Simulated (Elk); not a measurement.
Input and output of a self-consistent single point for CsCl (P4mm, 2 atoms in the cell) (Elk).

Computed with Elk 10.2.4 with PBE, all-electron FP-LAPW, Elk's shipped species files, APW+lo basis with extra local orbitals.

```
CsCl
1.0
    4.14060     0.00000     0.00000
    0.00000     4.14060     0.00000
    0.00000     0.00000     4.14060
Cs Cl
1 1
Direct
  0.00000   0.00000   0.01208
  0.50000   0.50000   0.50000
```

Reference input (self-consistent single point, DFT, PBE, all-electron FP-LAPW, Elk's shipped species files, APW+lo basis with extra local orbitals): xctype = 20; rgkmax = 7.5; stype = 3; swidth = 0.000734986 Ha; ngridk = 2 2 2; gmaxvr = 14 1/bohr; nxlo = 2; lorbcnd = true; lmaxi = 3. This run's input differs from it in these lines:

```diff
@@ -10,3 +10,3 @@
 gmaxvr
-  14.0
+  12.0
```

Output (repeated stretches shortened):

```
│ Self-consistent loop started │
│ Loop number : 1 │
 total energy                :     -8257.97191036
│ Loop number : 2 │
 total energy                :     -8257.95339488
RMS change in Kohn-Sham potential (target) :   0.2674811874     (  0.1000000000E-05)
Absolute change in total energy (target)   :   0.1851548051E-01 (  0.1000000000E-03)
│ Loop number : 3 │
 total energy                :     -8257.46497356
RMS change in Kohn-Sham potential (target) :   0.2407212885     (  0.1000000000E-05)
Absolute change in total energy (target)   :   0.4930501862     (  0.1000000000E-03)
│ Loop number : 4 │
   [... lines left out ...]
Absolute change in total energy (target)   :   0.3214549352     (  0.1000000000E-03)
│ Loop number : 198 │
 total energy                :     -8251.22958527
RMS change in Kohn-Sham potential (target) :   0.1026908037E-01 (  0.1000000000E-05)
Absolute change in total energy (target)   :   0.2357489969E-01 (  0.1000000000E-03)
│ Loop number : 199 │
 total energy                :     -8251.27679719
RMS change in Kohn-Sham potential (target) :   0.9698298290E-02 (  0.1000000000E-05)
Absolute change in total energy (target)   :   0.4131819867E-01 (  0.1000000000E-03)
│ Loop number : 200 │
Reached self-consistent loops maximum

Energies :
 Fermi                       :     0.723849195895E-01
 total energy                :     -8250.61554930

Density of states at Fermi energy :   0.1360530108E-06
 (states/Hartree/unit cell)

Estimated indirect band gap :   0.1897560219
 from k-point      1 to k-point      1
Estimated direct band gap   :   0.1897560219
 at k-point      1

Charges :
 core                        :    46.00000000
 valence                     :    26.00000000
 interstitial                :    3.305255690
 muffin-tins (core leakage)
  species :    1 (Cs)
   atom    1                 :    53.02701683     (  0.1218453132E-04)
  species :    2 (Cl)
   atom    1                 :    15.66772748     (  0.1536086881E-04)
 total in muffin-tins        :    68.69474431
 total calculated charge     :    71.99649985
 total charge                :    72.00000000
 error                       :   0.3500153874E-02

│ Self-consistent loop stopped │
```

The run ended unconverged after 200 iterations. 

The starting cell has typed, rounded lattice constants, without a prior relaxation at this level. Its lattice was rescaled by up to half a per cent. One atom was moved a little off its site on purpose. Values depend on the basis (sphere radii, cutoffs, local orbitals), which need not be converged.

Cost on one core of a shared machine: roughly 80 s.
